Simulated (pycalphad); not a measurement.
# Freezing of Ti-Fe alloys with rising Fe

All values are pycalphad results on the COST 507 light-alloy database (1999) (1 atm), not direct measurements. The database dates from 1999; later assessments differ in places, in temperatures and in the compounds included. Phase fractions are per mole of atoms.

Scheil-Gulliver runs (no diffusion in the solid, steps of 4 K) beside full equilibrium.

```tsv
alloy	liquidus (°C)	Scheil, half solid (°C)	Scheil, 80 % solid (°C)	Scheil, invariant end (°C)	liquid left at that end	equilibrium solidus (°C)
Ti-6.244Fe (wt.%)	1571	1509	1379	1076	0.03	1425
Ti-9.324Fe (wt.%)	1517	1427	1268	1076	0.05	1344
Ti-12.38Fe (wt.%)	1459	1348	1188	1076	0.08	1277
Ti-24.32Fe (wt.%)	1215	1114	at the invariant end	1076	0.35	1091
```
